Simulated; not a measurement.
A self-consistent single point of Sb (Fm-3m, 1 atom in the cell) with the unnamed code.

Method of the run: PBE (plane waves, PAW; the unnamed code).

```xyz
1
Lattice="0.0000 2.3957 2.3957 2.3957 0.0000 2.3957 2.3957 2.3957 0.0000" Properties=species:S:1:pos:R:3 pbc="T T T"
Sb     0.0000     0.0000     0.0000
```

Reference input (self-consistent single point, DFT, PBE, plane waves, default PAW files): basis.ecutwfc = 30.9 Ry; kpoints.mp_grid.grid = 10 10 10; hamiltonian.xc = pbe; hamiltonian.pseudopotentials = {kind: paw} (the program's default PAW files); scf.occupations.method = cold; scf.occupations.width = 0.0037 Ry. This run's input differs from it in these lines:

Input for the unnamed code:
```diff
@@ -11,3 +11,3 @@
 kpoints:
-  mp_grid: { grid: [10, 10, 10] }
+  mp_grid: { grid: [16, 16, 16] }
 hamiltonian:
```

Log, with long lists cut:

```
SCF iter   1: F=—  HF=-6484.163581 eV  |F-HF|=—  |Δ(HF+E_count)|=         —  Δρ=7.43e-4  dr2=9.01e-5  ethr=1.77e-3  ⟨swp⟩=5.7  Hψ=10380  notcnv=0
all-band conjugate gradients solve this SCF's bands
preconditioner: auto → none
SCF iter   2: F=—  HF=-6484.163157 eV  |F-HF|=—  |Δ(HF+E_count)|=   4.25e-4  S|Δr|=    0.00e0  Δρ=5.66e-4  dr2=8.71e-5  ethr=6.01e-7  ⟨swp⟩=2.6  Hψ=4097  notcnv=0  defer=5
SCF iter   3: F=—  HF=-6484.163175 eV  |F-HF|=—  |Δ(HF+E_count)|=   1.78e-5  S|Δr|=    0.00e0  Δρ=2.61e-4  dr2=1.47e-5  ethr=5.81e-7  ⟨swp⟩=2.4  Hψ=2767  notcnv=0  defer=5
SCF iter   4: F=—  HF=-6484.163191 eV  |F-HF|=—  |Δ(HF+E_count)|=   1.60e-5  S|Δr|=    0.00e0  Δρ=7.08e-5  dr2=1.41e-6  ethr=9.78e-8  ⟨swp⟩=3.0  Hψ=2721  notcnv=0  defer=6
SCF iter   5: F=-6484.163189 eV  HF=-6484.163190 eV  |F-HF|=1.01e-7  |Δ(HF+E_count)|=   9.60e-7  S|Δr|=    0.00e0  Δρ=1.60e-5  dr2=7.25e-8  ethr=6.67e-10  ⟨swp⟩=5.5  Hψ=8593  notcnv=0
SCF 1 converged in 5 iterations: F = -6484.163189 eV  dr2 = 7.25e-8
Stability not checked (fill_not_monotonic)
Free energy (F): -6484.163189 eV
Internal energy: -6484.162891 eV  (E = F + TS)
E sigma→0 (E₀):  -6484.163090 eV
Entropy (-TS):   -0.000299 eV (-0.299 meV/atom)
Fermi energy:    11.308174 eV
--- Forces (eV/Å), atoms counted from 1 ---
  atom   1  Sb    -0.00000000    -0.00000000    -0.00000000
--- Stress (GPa, compression-positive) ---
       -0.033267       0.000000      -0.000000
        0.000000      -0.033267      -0.000000
        0.000000      -0.000000      -0.033267
  P = ⅓ Tr σ = -0.0333 GPa (-0.333 kbar)
  The stress holds the Pulay correction. Without it, at fixed plane waves, as pw.x and ABINIT print it: P = -0.0704 GPa
```

The run converged in 5 iterations. Against the reference run the free energy goes up by 3.1 meV/atom and the pressure hardly changes (0.05 to -0.03 GPa).

The starting cell was generated: these elements placed on a structure prototype, without a prior relaxation; it need not be a known phase or ordering of this composition. The unnamed code's pressure includes its estimate of the finite-basis (Pulay) stress.
